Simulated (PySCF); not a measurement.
Gas-phase reaction: 3 SbF5 + SbH3 → 4 SbF3 + 3 HF

Energies from PySCF, thermal terms from the rigid-rotor harmonic-oscillator model, ideal gas at 1 bar. † marks an energy on the PBE0/def2-TZVP geometry and frequencies. MP2 and CCSD(T) freeze the core. All species are closed-shell singlets. B3LYP is the form with VWN-RPA correlation. Sb: scalar-relativistic def2 core potential, no spin-orbit coupling. MP2 isn't extrapolated to the basis-set limit; its ΔH°(298 K) is -454.8 kJ in def2-SVP and -526.0 kJ in def2-TZVPP. CCSD(T) isn't extrapolated to the basis-set limit; its ΔH°(298 K) is -485.8 kJ in def2-SVP and -485.6 kJ in def2-TZVPP. The harmonic model lacks anharmonicity and excited electronic states, which grow with temperature; levels with a mode under 35 cm⁻¹ are left out. Soft modes under 120 cm⁻¹ make the harmonic entropy rough for SbF5.

| level | ΔE electronic, kJ | ΔH°(298 K), kJ | ΔS°(298 K), J/K | ΔG°(1600 K), kJ |
|---|---|---|---|---|
| B3LYP/def2-TZVP† | -592 | -583 | 462 | -1294 |
| CCSD(T)/def2-SVP† | -494 | -486 | 462 | -1197 |
| CCSD(T)/def2-TZVPP† | -494 | -486 | 462 | -1197 |
| M06-2X/def2-TZVP† | -463 | -454 | 462 | -1165 |
| MP2/def2-SVP† | -463 | -455 | 462 | -1166 |
| PBE0/def2-QZVP† | -522 | -513 | 462 | -1224 |
| PBE0/def2-SVP† | -534 | -526 | 462 | -1237 |
| r2SCAN/def2-TZVP† | -458 | -450 | 462 | -1161 |
| ωB97M-V/def2-TZVP† | -506 | -497 | 462 | -1208 |
| ωB97X-V/def2-TZVP† | -475 | -466 | 462 | -1177 |
ΔH° is lowest at B3LYP/def2-TZVP† and highest at r2SCAN/def2-TZVP†. No reference value is set beside these.
